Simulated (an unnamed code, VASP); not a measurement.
# Cross-check of TePt between VASP and the unnamed code

Wanted: the spread between two codes on one cell, functional and k mesh. The cell is a member of a volume series, scaled by 0.94 from a relaxed one, so a pressure remains.

Main program and level: unnamed code; plane waves, with VASP 6.6.1 beside it; single point at PBEsol.

**1. The starting structure**

Symmetry: R-3m, No. 166, trigonal system. The conventional cell has a = 3.874 Å, b = 3.874 Å, c = 19.475 Å, α = 90.00°, β = 90.00°, γ = 120.00°. Nearest to Te lie 3 Pt at 2.54 Å. Pt has 3 Te at 2.54 Å and 3 Pt at 2.65 Å nearest. Farther neighbours and most contacts between anions are not listed.

Coordinates:

```xyz
4
Lattice="1.9369 1.1183 6.4915 -1.9369 1.1183 6.4915 0.0000 -2.2365 6.4915" Properties=species:S:1:pos:R:3 pbc="T T T"
Te    0.0000    0.0000   11.6599
Te    0.0000    0.0000    7.8146
Pt    0.0000    0.0000   16.9438
Pt    0.0000    0.0000    2.5308
```

**2. VASP: single point, PBEsol, volume scaled by 0.94**

With cell and atoms fixed, the geometry can't cause a difference; cores, projectors, grids and the points listed under the comparison can.

Lines of VASP's logs that name or quote its potential files are left out.

Contents of INCAR:

```
SYSTEM = TePt
PREC = Accurate
ENCUT = 400
EDIFF = 1E-06
NELM = 100
ISMEAR = 0
SIGMA = 0.05
LREAL = .FALSE.
ALGO = Normal
GGA = PS
NBANDS = 22
LASPH = .TRUE.
LORBIT = 11
LWAVE = .FALSE.
LCHARG = .FALSE.
KPAR = 4
ISIF = 2
```

Contents of POSCAR:

```
TePt
1.0
    1.9368983123      1.1182687619      6.4915048997
   -1.9368983123      1.1182687619      6.4915048997
    0.0000000000     -2.2365375240      6.4915048997
Te Pt
2 2
Direct
    0.5987281417      0.5987281417      0.5987281417
    0.4012718583      0.4012718583      0.4012718583
    0.8700474103      0.8700474103      0.8700474103
    0.1299525897      0.1299525897      0.1299525897
```

Contents of KPOINTS:

```
Automatic mesh
0
Gamma
7 7 7
0 0 0
```

PAW data sets: Te and Pt (PBE family, release 64).

Started as:

```bash
> mpirun -np 4 vasp_std
```

Numbers of over 12 decimals in the logs are rounded to 6 here.

The log of the run:

```text
[banner, memory and clock lines left out]
running    4 mpi-ranks, on    1 nodes
 distrk:  each k-point on    1 cores,    4 groups
 distr:  one band on    1 cores,    1 groups

 POSCAR found type information on POSCAR TePt
 POSCAR found :  2 types and       4 ions
|                                                                             |
|               ----> ADVICE to this user running VASP <----                  |
|                                                                             |
|     You enforced a specific xc type in the INCAR file but a different       |
|     [... a line on the potential file left out ...]
|     I HOPE YOU KNOW WHAT YOU ARE DOING!                                     |
|                                                                             |

 LDA part: xc-table for (Slater+PW92), standard interpolation
 POSCAR, INCAR and KPOINTS ok, starting setup
 FFT: planning ... GRIDC
 FFT: planning ... GRID_SOFT
 FFT: planning ... GRID
 WAVECAR not read
 entering main loop
       N       E                     dE             d eps       ncg     rms          rms(c)
DAV:   1     0.145580210412E+03    0.14558E+03   -0.12252E+04  1936   0.105E+03
DAV:   2    -0.165212776805E+02   -0.16210E+03   -0.15166E+03  2328   0.219E+02
DAV:   3    -0.228762784236E+02   -0.63550E+01   -0.61676E+01  2350   0.437E+01
DAV:   4    -0.229661851370E+02   -0.89907E-01   -0.89851E-01  2302   0.579E+00
DAV:   5    -0.229678529739E+02   -0.16678E-02   -0.16676E-02  2388   0.751E-01    0.190E+01
DAV:   6    -0.223721230126E+02    0.59573E+00   -0.17889E+00  2116   0.112E+01    0.107E+01
DAV:   7    -0.222516000560E+02    0.12052E+00   -0.39089E-01  2032   0.540E+00    0.316E+00
DAV:   8    -0.222088393246E+02    0.42761E-01   -0.11682E-01  2050   0.305E+00    0.107E+00
DAV:   9    -0.222081736746E+02    0.66565E-03   -0.14260E-02  2290   0.740E-01    0.365E-01
DAV:  10    -0.222076675100E+02    0.50616E-03   -0.28268E-03  2158   0.375E-01    0.142E-01
DAV:  11    -0.222076435399E+02    0.23970E-04   -0.12867E-04  2304   0.732E-02    0.600E-02
DAV:  12    -0.222076367189E+02    0.68210E-05   -0.22267E-05  2206   0.372E-02    0.450E-02
DAV:  13    -0.222076343218E+02    0.23971E-05   -0.61762E-06  2248   0.183E-02    0.107E-02
DAV:  14    -0.222076339741E+02    0.34775E-06   -0.89258E-07  1154   0.610E-03
   1 F= -.22207634E+02 E0= -.22206561E+02  d E =-.214529E-02
```

OUTCAR, selected parts (step 2):

```text
ion  position               nearest neighbor table
   1  0.599  0.599  0.599-   3 2.54   3 2.54   3 2.54   4 3.46   4 3.46   4 3.46   2 3.46   2 3.46
                             2 3.46
   2  0.401  0.401  0.401-   4 2.54   4 2.54   4 2.54   3 3.46   3 3.46   3 3.46   1 3.46   1 3.46
                             1 3.46
   3  0.870  0.870  0.870-   1 2.54   1 2.54   1 2.54   4 2.65   4 2.65   4 2.65   2 3.46   2 3.46
                             2 3.46
   4  0.130  0.130  0.130-   2 2.54   2 2.54   2 2.54   3 2.65   3 2.65   3 2.65   1 3.46   1 3.46
                             1 3.46

  LATTYP: Found a trigonal (rhomboedric) cell.
 ALAT       =     6.8659839760
 COS(alpha) =     0.8408384844

 Subroutine GETGRP returns: Found 12 space group operations
 (whereof 12 operations were pure point group operations)

The static configuration has the point symmetry D_3d.

 Found     44 irreducible k-points:

   k-points           NKPTS =     44   k-points in BZ     NKDIM =     44   number of bands    NBANDS=     22

   dimension x,y,z NGX =    48 NGY =   48 NGZ =   48
   dimension x,y,z NGXF=    96 NGYF=   96 NGZF=   96

   ENCUT  =  400.0 eV  29.40 Ry    5.42 a.u.  11.20 11.20 11.20*2*pi/ulx,y,z

   NELECT =      32.0000    total number of electrons

 k-points in reciprocal lattice and weights: Automatic mesh
   0.00000000  0.00000000  0.00000000       0.003
   0.14285714  0.00000000  0.00000000       0.017
   0.28571429 -0.00000000 -0.00000000       0.017
   0.42857143  0.00000000  0.00000000       0.017
   0.14285714  0.14285714  0.00000000       0.017
   0.28571429  0.14285714  0.00000000       0.035
   0.42857143  0.14285714 -0.00000000       0.035
  -0.42857143  0.14285714  0.00000000       0.035
  -0.28571429  0.14285714  0.00000000       0.035
[...]
0.42857143  0.42857143  0.42857143       0.006
  -0.42857143  0.42857143  0.42857143       0.017

 average (electrostatic) potential at core
       1 -85.4700       2 -85.4700       3 -64.6628       4 -64.6628

 E-fermi :   9.3390

 k-point     1 :       0.0000    0.0000    0.0000
  band No.  band energies     occupation
    ...
      9       6.0811      2.00000
     10       6.0811      2.00000
     11       7.2411      2.00000
     12       7.2411      2.00000
     13       7.5184      2.00000
     14      10.0946      0.00000
     15      10.0946      0.00000
     16      10.4997      0.00000
     17      10.7932      0.00000
     18      12.5505      0.00000
    ...

 k-point     2 :       0.1429    0.0000    0.0000
  band No.  band energies     occupation
    ...
     10       5.7589      2.00000
     11       7.1893      2.00000
     12       7.2474      2.00000
     13       7.5727      2.00000
     14       8.6111      2.00000
     15       9.9843      0.00000
     16      10.5264      0.00000
     17      11.0825      0.00000
     18      11.9304      0.00000
     19      12.1005      0.00000
    ...

 k-point     3 :       0.2857   -0.0000   -0.0000
  band No.  band energies     occupation
    ...
     11       6.7254      2.00000
     12       6.9688      2.00000
     13       7.3045      2.00000
     14       7.4629      2.00000
     15       8.2959      2.00000
     16       9.5652      0.00000
     17      10.5738      0.00000
     18      11.0026      0.00000
     19      12.9933      0.00000
     20      13.6624      0.00000
    ...

  Total        5.5827308      5.5827308      4.2043332      0.0000000     -0.0000000      0.0000000
  in kB      106.0248372    106.0248372     79.8468992      0.0000000     -0.0000000      0.0000000
  external PRESSURE =      97.2988579 kB  Pullay stress =       0.0000000 kB

  energy-cutoff  :      400.00
  volume of cell :       84.36
      direct lattice vectors                 reciprocal lattice vectors
     1.936898312  1.118268762  6.491504900     0.258144683  0.149039902  0.051349161
    -1.936898312  1.118268762  6.491504900    -0.258144683  0.149039902  0.051349161
     0.000000000 -2.236537524  6.491504900     0.000000000 -0.298079804  0.051349161

 POSITION                                       TOTAL-FORCE (eV/Angst)
 -----------------------------------------------------------------------------------
      0.00000     -0.00000     11.65994         0.000000     -0.000000      0.832439
      0.00000     -0.00000      7.81457         0.000000      0.000000     -0.832439
      0.00000     -0.00000     16.94375         0.000000     -0.000000      0.002130
      0.00000     -0.00000      2.53076         0.000000      0.000000     -0.002130
 -----------------------------------------------------------------------------------
    total drift:                                0.000000     -0.000000      0.000000

  FREE ENERGIE OF THE ION-ELECTRON SYSTEM (eV)
  ---------------------------------------------------
  free  energy   TOTEN  =       -22.2076339741 eV

  energy  without entropy=      -22.2054886885  energy(sigma->0) =      -22.20656133

 total charge
# of ion       s       p       d       tot
------------------------------------------
    1        1.391   1.882   0.107   3.380
    2        1.391   1.882   0.107   3.380
    3        0.717   0.672   8.193   9.583
    4        0.717   0.672   8.193   9.583
--------------------------------------------------
tot          4.217   5.109  16.600  25.926

[... 3 further parts left out ...]
```

The scan keeps the cell's shape and the fractional positions fixed.

**3. The unnamed code: single point, PBEsol, volume scaled by 0.94**

The unnamed code runs on its default PAW (the set named soft_2) files.

The same cell, functional, mesh and smearing now go to the unnamed code, which takes its cutoff from its data sets.

Contents of input.yaml:

```yaml
crystal:
  lattice:
    - [1.9368983123, 1.1182687619, 6.4915048997]
    - [-1.9368983123, 1.1182687619, 6.4915048997]
    - [0.0, -2.236537524, 6.4915048997]
  atoms:
    - { symbol: Te, position: [0.5987281417, 0.5987281417, 0.5987281417] }
    - { symbol: Te, position: [0.4012718583, 0.4012718583, 0.4012718583] }
    - { symbol: Pt, position: [0.8700474103, 0.8700474103, 0.8700474103] }
    - { symbol: Pt, position: [0.1299525897, 0.1299525897, 0.1299525897] }
hamiltonian:
  xc: pbesol
  pseudopotentials: { kind: paw }
kpoints:
  mp_grid: { grid: [7, 7, 7] }
scf:
  occupations: { method: gaussian, width: 0.05 }
  n_extra_bands: 5
output:
  forces: true
  stress: true
  eigenvalues: true
```

Started as:

```bash
> dft run input.yaml --threads 2 --pin off --max-ram 4608MiB --backend cpu --events-out ev --progress --plain --runs-dir out
```

The log of the run:

```text
basis.fft_grid_basis auto: the FFT boxes are laid along the combinations [[1, 0, -1], [0, 1, -1], [0, 0, 1]] of the cell's own vectors, 3.874, 3.874 and 6.866 Å long. The dense box has 27×27×48 points. Along the cell's own vectors, as sized, it would have 48×48×48, 3.16 times as many. Of the 12 symmetry operations that the crystal satisfies within crystal.symmetry.tolerance (time reversal apart; of a slab, those that [...]
scf.n_extra_bands = 5 over 34 filled bands (N_el = 68.0): the run solves 39 bands
Engine: dft, x86_64-unknown-linux-gnu
Pseudopotentials: kind: paw
Pseudopotential: Te, paw, valence charge 16, recommended cutoff 420 eV (normal), Te.paw
Pseudopotential: Pt, paw, valence charge 18, recommended cutoff 420 eV (normal), Pt.paw
Functional definition: PBEsol
  exchange = pbesol_x
  correlation = pbesol_c
Crystal: 4 atoms, lattice volume = 84.363 Å³
Basis set: ecut = 420 eV, 1671 PW (Γ), FFT grids on a1−a3, a2−a3, a3, exchange–correlation on 54×54×96 points (8 copies of the dense FFT grid, shifted against one another)
Bands: 39, of which v1, the nominal top of the filled ones, is band 34 counted from 1 (33 counted from 0)
Symmetry: 12 space group operations
Space group: R-3m (ITA 166), of the structure as read, at distance tolerance 4.4e-5 Å
k-points: 44 of 343
Non-local potential: Te, projectors of the file, l = 0: 2, l = 1: 2, l = 2: 2, l = 3: 2
Non-local potential: Pt, projectors of the file, l = 0: 3, l = 1: 2, l = 2: 2, l = 3: 1
PAW form: soft (Blöchl's): semilocal exchange-correlation on the pseudo side does not see the compensation charge
PAW frozen core: Te, regenerated for the run's functional, and the local potential with it (the file was generated under x = pbe(κ = 0.804, μ = 0.219515), c = pbe(β = 0.066725))
PAW frozen core: Pt, regenerated for the run's functional, and the local potential with it (the file was generated under x = pbe(κ = 0.804, μ = 0.219515), c = pbe(β = 0.066725))
PAW one-centre angular grid: Te, 590 points (default); XC on 64 Gauss nodes
PAW one-centre angular grid: Pt, 590 points (default); XC on 64 Gauss nodes
Initial density: superposition of atomic densities (neutral atoms: chi_scale 0, normalization atom), corrected by the library's trained network
Initial wavefunctions: pseudopotential atomic-orbital guess
Functional: x = pbesol(κ = 0.804, μ = 0.123457), c = pbesol(β = 0.046)
SCF iter   1: F=—  HF=-38571.868275 eV  |F-HF|=—  |Δ(HF+E_count)|=         —  Δρ=5.61e-3  dr2=2.55e-2  ethr=1.77e-3  ⟨swp⟩=6.3  Hψ=6696  notcnv=0
preconditioner: auto → LDOS  [metal: Δε(μ)=0.045 eV  Ē_g=8.167 eV  σ=0.050 eV  W_gap=0.47  n_scr=28 (ndim 8)  ℏωp=22.9 eV  f_vac=0.013  D(μ)=1.67/eV (n_scr^D=2)  β→1.0]
SCF iter   2: F=—  HF=-38571.867475 eV  |F-HF|=—  |Δ(HF+E_count)|=   8.00e-4  Δρ=3.86e-3  dr2=1.73e-2  ethr=3.76e-5  ⟨swp⟩=2.8  Hψ=3485  notcnv=0  defer=42
SCF iter   3: F=—  HF=-38571.862054 eV  |F-HF|=—  |Δ(HF+E_count)|=   5.42e-3  Δρ=8.56e-4  dr2=8.77e-4  ethr=2.54e-5  ⟨swp⟩=2.0  Hψ=2996  notcnv=0  defer=42
SCF iter   4: F=—  HF=-38571.861821 eV  |F-HF|=—  |Δ(HF+E_count)|=   2.33e-4  Δρ=1.56e-4  dr2=2.44e-5  ethr=1.29e-6  ⟨swp⟩=2.0  Hψ=2807  notcnv=0  defer=42
SCF iter   5: F=—  HF=-38571.861818 eV  |F-HF|=—  |Δ(HF+E_count)|=   3.49e-6  Δρ=5.05e-5  dr2=2.39e-6  ethr=3.60e-8  ⟨swp⟩=2.0  Hψ=2810  notcnv=0  defer=42
SCF iter   6: F=-38571.861817 eV  HF=-38571.861817 eV  |F-HF|=1.55e-8  |Δ(HF+E_count)|=   4.71e-7  Δρ=1.31e-5  dr2=8.31e-8  ethr=1.47e-10  ⟨swp⟩=6.8  Hψ=8659  notcnv=0
SCF 1 converged in 6 iterations: F = -38571.861817 eV  dr2 = 8.31e-8
  greatest PAW one-centre occupation: 1.000 electrons in one spin orbital (limit 2), on the Pt atom at site 3 (counted from 0), in its partial waves of l = 0
SCF converged after 6 iterations
Free energy (F): -38571.861817 eV
Harris-Foulkes:  -38571.861817 eV  (|F-HF|=1.55e-8)
Internal energy: -38571.859687 eV  (E = F + TS)
E sigma→0 (E₀):  -38571.860752 eV
Entropy (-TS):   -0.002130 eV (-0.533 meV/atom)
Fermi energy:    15.919186 eV
--- Per-component energies (eV) ---
  E_band       = -845.574263
  E_kinetic    = 1649.459680
  E_local      = -6664.063582  (includes V_loc(G=0)·N_el)
  E_nonlocal   = -209.941415
  E_hartree    = 3272.654049
  E_xc         = -772.488724
  E_vxc        = -819.917967  (∫ρ·V_xc dr)
  E_paw        = -27804.394807  (= ΣΔE_a)
  E_vpaw       = -1346.411223  (= ΣTr[D̂ρ^β])
  E_aug_tail   = -0.000060  (compensation charges beyond the density's cutoff)
  E_ewald      = -8044.408423
  E_core_change = 1.323593  (= ΣΔE_core)
  E_smearing   = -0.002130  (= −TS)
  E_closure    = -0.000000  (closes the sum)
  Σ components = -38571.861817   (vs F -38571.861817, Δ=0.00e0)
--- Forces (eV/Å), atoms counted from 1 ---
  atom   1  Te    -0.00000000    -0.00000000     0.83810602
  atom   2  Te    -0.00000000     0.00000000    -0.83810602
  atom   3  Pt     0.00000000    -0.00000000     0.00512315
  atom   4  Pt     0.00000000     0.00000000    -0.00512315
  max |Σ_I F_I| component: 1.08e-16 eV/Å
--- Stress (GPa, compression-positive) ---
       10.769302       0.000000      -0.000000
        0.000000      10.769302       0.000000
       -0.000000       0.000000       8.118229
  P = ⅓ Tr σ = 9.8856 GPa (98.856 kbar)
--- Band table (eV; the first three rows and the last of 44) ---
  k-point 0: bands = [... 30 lower, 14.0903, 16.6697, 16.6697, 17.0614, 17.3768, 19.1258, 19.1258, 20.6192, ... 1 higher]
  k-point 1: bands = [... 30 lower, 14.1445, 15.1840, 16.5602, 17.1048, 17.6606, 18.5106, 18.6816, 21.2593, ... 1 higher]
  k-point 2: bands = [... 30 lower, 13.8821, 14.0363, 14.8735, 16.1462, 17.1513, 17.5820, 19.5823, 20.2603, ... 1 higher]
  k-point 43: bands = [... 30 lower, 14.3152, 14.4372, 15.7754, 16.4077, 17.3337, 18.7647, 19.6951, 21.1873, ... 1 higher]
```

Elapsed: 2.5 s, on 2 threads of Intel Xeon Platinum 8488C (Sapphire Rapids), shared host; peak memory 0.47 GiB; 4.7 s of CPU time.

In the SCF lines HF is the Harris–Foulkes energy and dr2 the Hartree energy of the density residual, in eV; the loop may stop once dr2 is under the threshold and the program's other checks hold. Hψ counts applications of the Hamiltonian.

The run ends at a pressure of 9.89 GPa, with forces up to 0.84 eV/Å.

**4. Side by side**

Known differences besides the potentials themselves: the data sets hold 68 valence electrons in the unnamed code (default PAW (the set named soft_2) files) and 32 in VASP; the cutoff is 420 eV in the unnamed code and 400 eV in VASP; the unnamed code makes its cores anew for this functional, VASP keeps those of its PBE data sets. Total energies have different zeros and are not compared.

The two programs side by side:

```
                                        quantity  unnamed  VASP  difference
                                  pressure (GPa)    9.89  9.73       +0.16
pressure without the unnamed code's Pulay correction (GPa)    9.84  9.73       +0.11
```

Forces (eV/Å; atoms numbered as in POSCAR):

```
atom       unnamed x, y, z          VASP x, y, z
 Te1   0.000, 0.000, 0.838   0.000, 0.000, 0.832
 Te2  0.000, 0.000, -0.838  0.000, 0.000, -0.832
 Pt3   0.000, 0.000, 0.005   0.000, 0.000, 0.002
 Pt4  0.000, 0.000, -0.005  0.000, 0.000, -0.002
```

The forces differ by 2.6 meV/Å r.m.s., which is 0.8 % of the r.m.s. force of 0.34 eV/Å (both taken over all components). The unnamed code's pressure holds a Pulay correction of 0.05 GPa; VASP's holds none.

**5. The unnamed code: single point, PBEsol, volume scaled by 1.02**

A single point gives forces, pressure and levels at one fixed geometry, so differences don't come from the geometry; what else differs is listed under the comparison. The cell compared in this pair holds 91.54 Å³, against 84.36 Å³ for the pair before.

The cell is a member of a volume series, scaled by 1.02 from a relaxed one, so a pressure remains.

input.yaml, the sections that differ from step 3:

```yaml
crystal:
  lattice:
    - [1.9903567536, 1.1491330075, 6.6706705956]
    - [-1.9903567536, 1.1491330075, 6.6706705956]
    - [0.0, -2.298266015, 6.6706705956]
  atoms:
    - { symbol: Te, position: [0.5987281417, 0.5987281417, 0.5987281417] }
    - { symbol: Te, position: [0.4012718583, 0.4012718583, 0.4012718583] }
    - { symbol: Pt, position: [0.8700474103, 0.8700474103, 0.8700474103] }
    - { symbol: Pt, position: [0.1299525897, 0.1299525897, 0.1299525897] }
output:
  forces: true
  stress: true
  eigenvalues: true
  write_density: true
  write_potential: true
  elf: true
  volumetric_format: npy
# hamiltonian, kpoints, scf: as in step 3
```

The log of the run:

```text
[...]
Crystal: 4 atoms, lattice volume = 91.542 Å³
Basis set: ecut = 420 eV, 1799 PW (Γ), FFT grids on a1−a2, a2, −a2+a3, exchange–correlation on 54×96×54 points (8 copies of the dense FFT grid, shifted against one another)
Bands: 39, of which v1, the nominal top of the filled ones, is band 34 counted from 1 (33 counted from 0)
Symmetry: 12 space group operations
[...]
k-point 0: bands = [... 30 lower, 12.5072, 14.8196, 14.8196, 15.0084, 15.3786, 16.9914, 16.9914, 18.7852, ... 1 higher]
  k-point 1: bands = [... 30 lower, 12.5680, 13.3952, 14.7221, 15.1469, 15.7439, 16.4827, 16.5591, 19.4405, ... 1 higher]
  k-point 2: bands = [... 30 lower, 12.2664, 12.4753, 13.2279, 14.3535, 15.2752, 15.6878, 17.4715, 18.2319, ... 1 higher]
  k-point 43: bands = [... 30 lower, 12.6767, 12.7930, 13.9987, 14.6013, 15.4300, 16.6749, 17.5930, 19.3703, ... 1 higher]
[key lines of the parts left out:]
SCF converged after 7 iterations
Free energy (F): -38572.008388 eV
Fermi energy:    14.145254 eV
P = ⅓ Tr σ = -2.3454 GPa (-23.454 kbar)
```

It took 3.6 s on 2 threads; peak memory 0.48 GiB; 6.6 s of CPU time.

The run ends at a pressure of -2.35 GPa, with forces up to 0.21 eV/Å.

(Continued in part 2 of 2.)

[Lines on the potential files, build, host, timing and source positions are cut from VASP's logs without a mark.]

[Logs are printed without paths, hosts, clocks, repeated set-up lines and the standing remarks that a program may print on its own settings, such as how far it seeks lower states.]

[Hosts, paths, dates, database ids (printed as entryN), source tags and the programs' standing remarks are cut or masked in the printed files.]
